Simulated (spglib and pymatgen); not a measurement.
Space group I4/mmm (No. 139); a = b = 3.940 Å, c = 10.927 Å, α = β = γ = 90.00°

| atom | site | symmetry | x | y | z |
|---|---|---|---|---|---|
| Eu | 2a | 4/mmm | 0.0000 | 0.0000 | 0.0000 |
| Fe | 4d | -4m2 | 0.0000 | 0.5000 | 0.2500 |
| As | 4e | 4mm | 0.0000 | 0.0000 | 0.3560 |

**Question.** Do the factor-group analysis of the Γ-point phonons.

**Answer.** Point group 4/mmm, 5 atoms in the primitive cell, 15 modes. Γ = A1g + B1g + 2Eg + 3A2u + 3Eu. Acoustic: A2u + Eu. IR active: 2A2u + 2Eu. Raman active: A1g + B1g + 2Eg. Silent: none. (Labels as in phonopy's character tables, standard setting.)

The structure is the DFT-relaxed one (GGA, GGA+U or r2SCAN) of Materials Project entry mp-20890. Analysis: spglib and pymatgen, 0.01 Å.
